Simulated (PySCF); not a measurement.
Gas-phase reaction: AlH2Cl + 2 CH3CCl3 + AlCl = 2 Al + 4 CH2Cl2

Computed with PySCF and rigid-rotor harmonic-oscillator thermochemistry at 1 bar. † marks an energy on the PBE0/def2-TZVP geometry and frequencies. CCSD(T) freezes the core. Open shells (unrestricted): Al (multiplicity 2, electronic degeneracy 6); the rest are closed-shell singlets. Spin-orbit splitting is ignored; it lowers the true energy and changes the entropy of Al. AlH2Cl: computed as isolated molecules; such fragments, hydroxides, amides, oligomers or adducts are transient or little studied in the gas. CCSD(T) isn't extrapolated to the basis-set limit; its ΔH°(298 K) is 768.0 kJ in def2-SVP and 728.7 kJ in def2-TZVPP. The harmonic model lacks anharmonicity and excited electronic states, which grow with temperature; levels with a mode under 35 cm⁻¹ are left out. Internal rotation in CH3CCl3 is treated as a harmonic vibration of one conformer, which makes the entropy rough.

ΔH° and ΔS° at 298 K: BLYP/def2-TZVP† 669 kJ, 290 J/K; CCSD(T)/def2-SVP† 768 kJ, 290 J/K; CCSD(T)/def2-TZVPP† 729 kJ, 290 J/K; M06-2X/def2-TZVP† 744 kJ, 290 J/K; PBE0/def2-QZVP† 700 kJ, 290 J/K.

Task: With the heat capacities included, give log10 K (1 bar) at 600, 1400, 1600, 1800, 2000 K from BLYP/def2-TZVP†, CCSD(T)/def2-SVP†, CCSD(T)/def2-TZVPP†, M06-2X/def2-TZVP†, PBE0/def2-QZVP†.

Result: 
| T (K) | BLYP/def2-TZVP† | CCSD(T)/def2-SVP† | CCSD(T)/def2-TZVPP† | M06-2X/def2-TZVP† | PBE0/def2-QZVP† |
|---|---|---|---|---|---|
| 600 | -43.4 | -52.0 | -48.6 | -49.9 | -46.1 |
| 1400 | -10.8 | -14.5 | -13.0 | -13.6 | -12.0 |
| 1600 | -7.8 | -11.0 | -9.8 | -10.3 | -8.8 |
| 1800 | -5.5 | -8.4 | -7.2 | -7.7 | -6.4 |
| 2000 | -3.7 | -6.2 | -5.2 | -5.6 | -4.5 |
